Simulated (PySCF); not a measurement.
Gas-phase reaction: 3 H2CSiH2 + 2 C3H8 → 3 (CH3)2SiH2 + C3H4 (allene)

Method: PySCF energies plus ideal-gas RRHO corrections (1 bar). † marks an energy on the PBE0/def2-TZVP geometry and frequencies; other levels use their own. CCSD(T) freezes the core. 6-31G* has spherical d functions here. All species are closed-shell singlets. B3LYP is the form with VWN-RPA correlation. H2CSiH2: computed as isolated molecules; such fragments, hydroxides, amides, oligomers or adducts are transient or little studied in the gas. CCSD(T) isn't extrapolated to the basis-set limit; its ΔH°(298 K) is -389.3 kJ in def2-SVP and -432.9 kJ in def2-TZVPP. The harmonic model lacks anharmonicity and excited electronic states, which grow with temperature; levels with a mode under 35 cm⁻¹ are left out. Internal rotation in C3H8, (CH3)2SiH2 is treated as a harmonic vibration of one conformer, which makes the entropy rough.

ΔH° and ΔS° at 298 K: B3LYP/6-31G* -417 kJ, -138 J/K; BLYP/def2-TZVP† -411 kJ, -138 J/K; CCSD(T)/def2-TZVPP† -433 kJ, -138 J/K; HF/def2-TZVP† -486 kJ, -138 J/K; M06-2X/def2-TZVP† -462 kJ, -138 J/K; PBE/def2-SVP -413 kJ, -138 J/K.

Problem. With the heat capacities included, give log10 K (1 bar) at 600, 1400, 1600, 1800, 2000 K from B3LYP/6-31G*, BLYP/def2-TZVP†, CCSD(T)/def2-TZVPP†, HF/def2-TZVP†, M06-2X/def2-TZVP†, PBE/def2-SVP.

Solution. 
```tsv
T (K)	B3LYP/6-31G*	BLYP/def2-TZVP†	CCSD(T)/def2-TZVPP†	HF/def2-TZVP†	M06-2X/def2-TZVP†	PBE/def2-SVP
600	29.3	28.8	30.7	35.4	33.2	28.9
1400	9.2	9.1	9.9	11.9	10.9	9.1
1600	7.3	7.3	8.0	9.7	8.9	7.3
1800	5.9	5.9	6.5	8.1	7.3	5.9
2000	4.8	4.8	5.4	6.7	6.1	4.8
```
